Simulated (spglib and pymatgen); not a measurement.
Here is the system:

```
Nd2Si3Pd
1.0
    8.24718     0.00000     0.00000
   -4.12359     7.14227     0.00000
    0.00000     0.00000     8.52146
Nd Si Pd
8 12 4
Direct
  0.50328   0.00656   0.25000
  0.49672   0.99344   0.75000
  0.49672   0.50328   0.75000
  0.50328   0.49672   0.25000
  0.99344   0.49672   0.25000
  0.00656   0.50328   0.75000
  0.00000   0.00000   0.25000
  0.00000   0.00000   0.75000
  0.16586   0.33172   0.00054
  0.83414   0.66828   0.99946
  0.83414   0.16586   0.50054
  0.16586   0.83414   0.49946
  0.66828   0.83414   0.00054
  0.33172   0.16586   0.99946
  0.83414   0.66828   0.50054
  0.16586   0.33172   0.49946
  0.16586   0.83414   0.00054
  0.83414   0.16586   0.99946
  0.33172   0.16586   0.50054
  0.66828   0.83414   0.49946
  0.33333   0.66667   0.01177
  0.66667   0.33333   0.98823
  0.66667   0.33333   0.51177
  0.33333   0.66667   0.48823
```

Question: Find the space group, the conventional cell and the occupied Wyckoff positions.

Answer: Hexagonal, point group 6/mmm, Pearson symbol hP24; the primitive cell holds 24 atoms. Sites, in one of the equivalent choices of origin:

Space group P6₃/mmc (No. 194); a = b = 8.247 Å, c = 8.521 Å, α = β = 90.00°, γ = 120.00°

| atom | site | symmetry | x | y | z |
|---|---|---|---|---|---|
| Nd | 6h | mm2 | 0.5033 | 0.0066 | 0.2500 |
| Nd | 2b | -6m2 | 0.0000 | 0.0000 | 0.2500 |
| Si | 12k | .m. | 0.1659 | 0.3317 | 0.0005 |
| Pd | 4f | 3m. | 0.3333 | 0.6667 | 0.0118 |

The structure is the DFT-relaxed one (GGA, GGA+U or r2SCAN) of Materials Project entry mp-1210018. By spglib and pymatgen, symprec 0.01 Å.
